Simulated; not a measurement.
**Sensitivity of the G0W0 gap of BaNaLaWO6 (F-43m)**

Aim: change settings of a G0W0 run on BaNaLaWO6 (F-43m) and see what moves.

Calculated with an electronic-structure code; G0W0 on PBE, plane waves, PAW; PAW set soft_1.

Most raw output is cut from this account.

### Step 1. Set-up

The structure is cubic, space group F-43m (No. 216). The conventional cell has a = 8.647 Å, b = 8.647 Å, c = 8.647 Å, α = 90.00°, β = 90.00°, γ = 90.00°. Nearest to Na lie 12 O at 3.07 Å. Ba has 12 O at 3.07 Å nearest. La has 6 O at 2.38 Å nearest. W has 6 O at 1.94 Å nearest. Nearest to O lie 1 W at 1.94 Å and 1 La at 2.38 Å and 2 Ba at 3.07 Å and 2 Na at 3.07 Å. Farther neighbours and most contacts between anions are not listed.

As a file:

```cif
data_structure
_symmetry_space_group_name_H-M 'P 1'
_symmetry_Int_Tables_number 1
_cell_length_a 6.1147
_cell_length_b 6.1147
_cell_length_c 6.1147
_cell_angle_alpha 60.000
_cell_angle_beta 60.000
_cell_angle_gamma 60.000
_cell_volume 161.66
loop_
_atom_site_label
_atom_site_type_symbol
_atom_site_fract_x
_atom_site_fract_y
_atom_site_fract_z
_atom_site_occupancy
Na1 Na 0.75000 0.75000 0.75000 1
Ba2 Ba 0.25000 0.25000 0.25000 1
La3 La 0.00000 0.00000 0.00000 1
W4 W 0.50000 0.50000 0.50000 1
O5 O 0.72448 0.27552 0.27552 1
O6 O 0.27552 0.72448 0.72448 1
O7 O 0.72448 0.72448 0.27552 1
O8 O 0.27552 0.27552 0.72448 1
O9 O 0.27552 0.72448 0.27552 1
O10 O 0.72448 0.27552 0.72448 1
```

The cell is the Materials Project's (PBE, PBE+U or r2SCAN) relaxed one; the ions were relaxed with PBE or PBE+U in the database cell. Spin-orbit coupling is left out unless a step names it.

### Step 2. The base run: 2×2×2 mesh, 412 empty bands, screening to 108 eV, PAW set soft_1 files

Now the one-shot GW correction: screening in the RPA, then the self-energy of the levels asked for. This step takes PAW set soft_1 files.

File input.yaml:

```yaml
crystal:
  lattice:
    - [0.0, 4.32373871, 4.32373871]
    - [4.32373871, 0.0, 4.32373871]
    - [4.32373871, 4.32373871, 0.0]
  atoms:
    - { symbol: Na, position: [0.75, 0.75, 0.75] }
    - { symbol: Ba, position: [0.25, 0.25, 0.25] }
    - { symbol: La, position: [0.0, 0.0, 0.0] }
    - { symbol: W, position: [0.5, 0.5, 0.5] }
    - { symbol: O, position: [0.7244845028, 0.2755154972, 0.2755154972] }
    - { symbol: O, position: [0.2755154972, 0.7244845028, 0.7244845028] }
    - { symbol: O, position: [0.7244845028, 0.7244845028, 0.2755154972] }
    - { symbol: O, position: [0.2755154972, 0.2755154972, 0.7244845028] }
    - { symbol: O, position: [0.2755154972, 0.7244845028, 0.2755154972] }
    - { symbol: O, position: [0.7244845028, 0.2755154972, 0.7244845028] }
kpoints:
  mp_grid: { grid: [2, 2, 2] }
hamiltonian:
  xc: pbe
  pseudopotentials: { kind: paw, paw: { folder: soft_1 } }
scf:
  occupations: { method: fixed }
gw:
  n_empty_bands: 412
  ecut_chi: 108
  qp_bands: [v3, c3]
  qp_kpoints: band_edges
  screening: { model: contour_deformation }
```

Launch:

```
> dft run input.yaml --threads 2 --pin off --max-ram 92160MiB --backend cuda --events-out ev --progress --plain --runs-dir out --devices 1 --max-vram 13GiB
```

It took 8.9 s on 1 × NVIDIA H100 80GB HBM3 (shared by 6 runs) with 2 threads of AMD EPYC 7R13 (Zen 3), shared host; peak memory 1.3 GiB.

Numbers from this step:

```yaml
bands_summed: 452
rpa_eps_infinity_on_this_mesh_eigenvalues: 4.902, 4.902, 4.902
plane_waves_in_the_screening_matrix: 411
q_points_in_the_mesh: 8
g0w0_gap_on_the_mesh: 3.637 eV
k_of_the_valence_top: 0, 0, 0
k_of_the_conduction_bottom: 0, -0.5, -0.5
starting_gap_on_the_mesh: 2.494 eV
z_at_the_valence_top: 0.7201
z_at_the_conduction_bottom: 0.7868
least_direct_g0w0_gap_on_the_computed_points: 3.664 eV
```

The gap on the mesh goes from 2.49 eV to 3.64 eV, a correction of +1.14 eV. Between the two edge states, bare exchange in place of the xc potential would open the gap by 10.27 eV, and correlation takes back 9.13 eV.

### Step 3. Variant: accuracy level

input.yaml, as its differences from that of step 2:

```diff
@@ -24,4 +24,4 @@
 gw:
-  n_empty_bands: 412
-  ecut_chi: 108
+  n_empty_bands: 367
+  ecut_chi: 100
   qp_bands: [v3, c3]
@@ -29 +29,2 @@
   screening: { model: contour_deformation }
+accuracy: high
```

It took 11 s on 1 × NVIDIA H100 80GB HBM3 (shared by 6 runs) with 2 threads; peak memory 1.3 GiB; 8.4 s of CPU time.

The G0W0 gap on the mesh is 3.640 eV.

Against the base:

```csv
setting,base,variant
empty bands,412,367
screening cutoff (eV),108,100
accuracy,-,high
```

```csv
quantity,variant,base
starting gap on the mesh,2.494,2.494
G0W0 gap on the mesh,3.640,3.637
least direct G0W0 gap on the computed points,3.668,3.664
Z at the valence top,0.721,0.720
Z at the conduction bottom,0.787,0.787
```

### Step 4. Variant: wider window of levels

input.yaml, as its differences from that of step 3:

```diff
@@ -26,5 +26,4 @@
   ecut_chi: 100
-  qp_bands: [v3, c3]
-  qp_kpoints: band_edges
+  qp_bands: [v6, c4]
+  qp_kpoints: [[0, 0, 0]]
   screening: { model: contour_deformation }
-accuracy: high
```

The job ended after 10 s (1 × NVIDIA H100 80GB HBM3 (shared by 6 runs) with 2 threads; peak memory 1.3 GiB).

Absolute levels on the run's own zero. QP, by row:

```csv
k index,band,KS (eV),Sigma_x (eV),Sigma_c (eV),Vxc (eV),Z,QP linearised (eV),QP (eV),source,doubts
0,35,6.824,-26.45,4.577,-21.54,0.7334,6.489,6.492,root,
0,36,6.824,-26.45,4.577,-21.54,0.7334,6.489,6.492,root,
0,37,6.824,-26.45,4.577,-21.54,0.7334,6.489,6.492,root,
0,38,7.393,-25.61,4.763,-20.47,0.721,7.018,7.021,root,
0,39,7.393,-25.61,4.763,-20.47,0.721,7.018,7.021,root,
0,40,7.393,-25.61,4.763,-20.47,0.721,7.018,7.021,root,
0,41,10.05,-12.66,-4.212,-17.66,0.7838,10.85,10.84,root,
0,42,10.05,-12.66,-4.212,-17.66,0.7838,10.85,10.84,root,
0,43,10.05,-12.66,-4.212,-17.66,0.7838,10.85,10.84,root,
0,44,11.37,-5.437,-3.887,-9.786,0.823,11.84,11.83,root,
```

Against the base:

```csv
setting,base,variant
empty bands,412,367
screening cutoff (eV),108,100
levels asked,v3 to c3,v6 to c4
points asked,band edges,"[[0, 0, 0]]"
```

### Step 5. Results

```yaml
base: 3.64 eV, 8.9 s
accuracy_level: 3.64 eV, 11 s
wider_window_of_levels: direct gap at the listed points 3.82 eV, 10 s
```

**Reading.** Accuracy level: the gap moves by +0.003 eV. The variant differs from the base in empty bands, screening cutoff and accuracy together, so the change can't be laid to one of them. Wider window of levels: only the listed points were computed; the least direct gap there is 3.82 eV, with empty bands, screening cutoff, levels asked and points asked changed against the base. All runs here use a coarse mesh and modest cutoffs; they test settings and are not final values. The 2×2×2 mesh is coarse for this cell (its supercell is 12 Å along the shortest edge). The RPA ε∞ on it, from the PBE start, is 4.90; such meshes misread the long-range screening, most where the gap is narrow. Empty 4f levels lie among the conduction bands. Their place in the start is unsure; it enters the screening, and the edge itself where they lie low. The many-body steps are scalar-relativistic: spin-orbit coupling is not in them.

[Paths, hosts, dates, memory and timing lines, banners, echoed tables and standing remarks are left out of the program output.]

[Logs are printed without paths, hosts, clocks, repeated set-up lines and the standing remarks that a program may print on its own settings, such as how far it seeks lower states.]

[Runs of the session that timed out or met a known fault of the program may be left out.]

[Cells called generated may have been cut or substituted from an entry of the Crystallography Open Database or the Materials Project.]

[Hosts, paths, dates, database ids (printed as entryN), source tags and the programs' standing remarks are cut or masked in the printed files.]
